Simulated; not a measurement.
Input (MP2/6-31G*):

Input for the program:
```yaml
crystal:
  periodic: [false, false, false]
  atoms:
    - {symbol: C, position_ang: [0.41466782, 0.50158874, 0.00509006]}
    - {symbol: C, position_ang: [0.07856360, -0.84556659, -0.00881808]}
    - {symbol: O, position_ang: [0.64057280, 1.63119465, 0.01676927]}
    - {symbol: O, position_ang: [-1.12649914, -1.18078062, -0.01193652]}
    - {symbol: H, position_ang: [0.92802219, -1.53944518, -0.01629389]}
basis:
  gaussian:
    orbitals: 6-31G*
magnetization: {spin_polarized: true, initial_magnetization: 1}
correlation: {method: mp2, electrons: outside_noble_gas}
relax: {f_tol: 0.003, max_steps: 120}
```

### Question
Predict the final energy.

### Answer
-226.54101 Eh.
